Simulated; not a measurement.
CH4GeS, SMILES `[CH3][Ge][SH]` (excited triplet; C–Ge–S–H torsion 93°) (charge 0, multiplicity 3). This triplet is an excited state, 1.65 eV above the relaxed singlet at the level frozen-core CCSD(T)/cc-pVTZ // B3LYP-D3(BJ)/def2-TZVP.

The numbers are results of an electronic-structure code with LDA/cc-pVTZ // B3LYP-D3(BJ)/def2-TZVP, not measurements.

Input for the program:
```yaml
crystal:
  periodic: [false, false, false]
  atoms:
    - { symbol: C, position_ang: [-1.1917, 0.115493, -0.3819] }
    - { symbol: Ge, position_ang: [0.380178, -0.945859, 0.330051] }
    - { symbol: S, position_ang: [2.373111, -0.480411, -0.591848] }
    - { symbol: H, position_ang: [-2.095577, -0.259014, 0.09242] }
    - { symbol: H, position_ang: [-1.031613, 1.162972, -0.134393] }
    - { symbol: H, position_ang: [-1.231836, -0.033504, -1.458953] }
    - { symbol: H, position_ang: [2.797431, 0.440319, 0.296603] }
basis:
  gaussian: { orbitals: cc-pVTZ }
hamiltonian:
  xc: lda
magnetization:
  spin_polarized: true
  initial_magnetization: 2
```

Output:

```
Functional definition: SPW92
1029 factors; their error is unknown
mean field evaluation 1: about -68312.2074 eV, gradient 4.8e1 eV
mean field evaluation 2: about -68283.9411 eV, gradient 7.4e1 eV
mean field evaluation 4: about -68321.3172 eV, gradient 1.4e1 eV
mean field evaluation 8: about -68322.5345 eV, gradient 1.0e-1 eV
mean field evaluation 16: about -68322.5144 eV, gradient 1.9e-3 eV
mean field -68322.51435694 eV, -2510.8060919539 hartree, gradient 1.9e-5 eV, S^2 2.001745; 1 other end points of the search recorded, 0 dependent functions left out
reference -68322.51438876 eV, -2510.8060931234 hartree; 30, 28 occupied and 133, 135 virtual orbitals, 1029 factors
Total energy: -68322.51438876 eV, -2510.8060931234 hartree
```
